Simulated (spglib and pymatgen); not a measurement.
A powder of Yb2InPd2 is tetragonal.

Simulated powder pattern, Cu Kα, λ = 1.54184 Å (kinematic, ideal powder, no thermal factors, no anomalous dispersion; the 18 strongest lines at most, above 1 %, up to 2θ = 90°):

```tsv
2θ (°)	I/Imax (%)
26.71	4.9
28.01	5.5
32.84	23
33.98	6.6
35.03	100
38.14	37
45.40	16
50.42	5.2
51.99	6.6
55.76	14
57.23	7.1
60.74	18
68.25	5.7
71.46	5.1
72.15	13
76.61	4.2
77.10	10.0
87.11	4.1
```

Assign Miller indices and find the cell.

Centring P, a = b = 7.462 Å, c = 3.996 Å, α = β = γ = 90.00°. Lines: 26.71° (210), 28.01° (111), 32.84° (201), 33.98° (220), 35.03° (211), 38.14° (310), 45.40° (002), 50.42° (410), 51.99° (330), 55.76° (411), 57.23° (331), 60.74° (312), 68.25° (511), 71.46° (332), 72.15° (521), 76.61° (600), 77.10° (213), 87.11° (541). The structure behind the pattern has space group P4/mbm (No. 127); the lines alone need not fix it.

Structure: Materials Project mp-21267, relaxed with DFT. By spglib and pymatgen, symprec 0.01 Å.
